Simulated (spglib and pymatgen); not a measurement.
Total pair distribution g(r) of the ideal crystal, all pairs weighted alike, broadened by a Gaussian of σ = 0.08 Å:

```
r (Å) | g(r)
      2.0 |  0.00
      2.1 |  0.04
      2.2 | ######## 0.69
      2.3 | ############################ 2.45
      2.4 | ##################### 1.81
      2.5 | ### 0.29
      2.6 | # 0.13
      2.7 | ############ 1.01
      2.8 | ##################### 1.82
      2.9 | ######### 0.77
      3.0 | ########### 0.94
      3.1 | ############################## 2.59
      3.2 | ######################### 2.15
      3.3 | ########## 0.83
      3.4 | ##### 0.45
      3.5 | ############ 1.02
      3.6 | ############ 1.07
      3.7 | ############### 1.29
      3.8 | ################ 1.40
      3.9 | ####### 0.59
      4.0 | ####### 0.57
      4.1 | ############### 1.30
      4.2 | ################### 1.63
      4.3 | ######### 0.81
      4.4 | ## 0.16
      4.5 | ### 0.26
      4.6 | ########## 0.89
      4.7 | ########### 0.92
      4.8 | ######### 0.77
      4.9 | ########## 0.86
      5.0 | ###################### 1.91
      5.1 | ######################## 2.03
      5.2 | ################### 1.67
      5.3 | ############### 1.27
      5.4 | #### 0.32
      5.5 | ### 0.27
      5.6 | ####### 0.63
      5.7 | ##### 0.43
      5.8 | #### 0.35
      5.9 | ######### 0.79
      6.0 | ################ 1.35
```

Problem. Which structure gives this pair distribution?
A) Bi2Pd3S2, I2₁3 (No. 199), a = b = c = 8.3885 Å, α = β = γ = 90.00°
B) AsPdS, P2₁3 (No. 198), a = b = c = 5.9932 Å, α = β = γ = 90.00°
C) TlBiS2, R-3m, hexagonal axes (No. 166), a = b = 4.1230 Å, c = 22.2220 Å, α = β = 90.00°, γ = 120.00°
D) PdSO4, C2/c (No. 15), a = 7.6704 Å, b = 5.5487 Å, c = 7.8410 Å, α = γ = 90.00°, β = 97.18°

Solution. A, Bi2Pd3S2, I2₁3 (No. 199), a = b = c = 8.3885 Å, α = β = γ = 90.00°

Other candidates: PdSO4, DFT-relaxed, Materials Project mp-28952; AsPdS, DFT-relaxed, Materials Project mp-10848; TlBiS2, DFT-relaxed, Materials Project mp-554310.

Coordinates from mp-23012 of the Materials Project (computed, not measured). Worked out with spglib and pymatgen to 0.01 Å.
